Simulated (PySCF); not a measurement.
C2H3AuN, charge +1, singlet, at a GFN2-xTB geometry (such geometries of metal compounds can be far from the true shape) (the multiplicity is a formal guess) (core potentials on Au). Base run: MN15/def2-SV(P) run with PySCF.

The PySCF input:
```python
from pyscf import gto, scf, dft

mol = gto.Mole()
mol.atom = '''
    Au   -0.52522233   -0.38691198   -0.31927278
    C     2.66227438    1.95706220    1.62592323
    N     1.67108069    1.23289944    1.01238363
    C     0.84107640    0.62454524    0.50220042
    H     2.36765786    3.00768934    1.67716498
    H     3.58812207    1.86558884    1.05348924
    H     2.81911464    1.57282779    2.63646796
'''
mol.basis = 'def2-sv(p)'
mol.ecp = {'Au': 'def2-sv(p)'}
mol.charge = 1
mol.verbose = 4
mol.build()

mf = dft.RKS(mol)
mf.xc = 'mn15'
mf.kernel()
mf.analyze()
```

Each row names what was changed in the base input (with any setting that the change needs).

```json
[
 {"change": "base", "ΔE vs base (mEh)": "0.000", "grid points": "95872", "electrons on the grid": "40.00000"},
 {"change": "grids.level = 5", "ΔE vs base (mEh)": "-0.001", "grid points": "250048", "electrons on the grid": "40.00000"},
 {"change": "grids.radi_method = delley", "ΔE vs base (mEh)": "0.000", "grid points": "98512", "electrons on the grid": "40.00000"},
 {"change": "grids.atom_grid = (50, 194)", "ΔE vs base (mEh)": "-0.212", "grid points": "45848", "electrons on the grid": "40.00000"},
 {"change": "grids.becke_scheme = stratmann", "ΔE vs base (mEh)": "-0.001", "grid points": "95872", "electrons on the grid": "40.00000"},
 {"change": "grids.radi_method = gauss_chebyshev", "ΔE vs base (mEh)": "-0.001", "grid points": "92104", "electrons on the grid": "40.00000"},
 {"change": "small_rho_cutoff = 0", "ΔE vs base (mEh)": "0.000", "grid points": "95872", "electrons on the grid": "40.00000"},
 {"change": "grids.radi_method = mura_knowles", "ΔE vs base (mEh)": "0.000", "grid points": "88712", "electrons on the grid": "40.00000"},
 {"change": "grids.prune = dft.gen_grid.treutler_prune", "ΔE vs base (mEh)": "-0.001", "grid points": "84968", "electrons on the grid": "40.00000"},
 {"change": "grids.atom_grid = (30, 110)", "ΔE vs base (mEh)": "-13.805", "grid points": "17200", "electrons on the grid": "40.00023"},
 {"change": "grids.level = 1", "ΔE vs base (mEh)": "0.097", "grid points": "31832", "electrons on the grid": "40.00000"}
]
```
